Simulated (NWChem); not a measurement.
Molecule: CH6AlOP; SMILES [Al]([OH])([PH2])[CH3]

```xyz
10

Al    -0.0324    -0.5507     0.0205
C      1.4544    -1.8046     0.0696
H      1.9053    -1.9143    -0.9315
H      1.1199    -2.8020     0.3953
H      2.2580    -1.4693     0.7453
O     -1.6056    -1.2126     0.0876
H     -2.4364    -0.7363     0.0646
P      0.2540     1.7741    -0.0100
H     -0.7675     1.9886    -0.9876
H      1.3076     1.7026    -0.9745
```
Atoms are numbered in this order, from 1.

All runs: NWChem. Pople sets run with spherical d functions. The geometry was optimised at PBE0/def2-SVP. Vzz is the largest principal value of the second derivative of the potential at the nucleus (NWChem prints the opposite sign); η is the asymmetry. Non-relativistic.

For level CAM-B3LYP/6-31G*:

```yaml
Vzz O6 (a.u.): 1.327
```

Problem. How do the values read with level PBE0/def2-SVP instead?

Solution. The vzz O6 (a.u.) is 1.358.
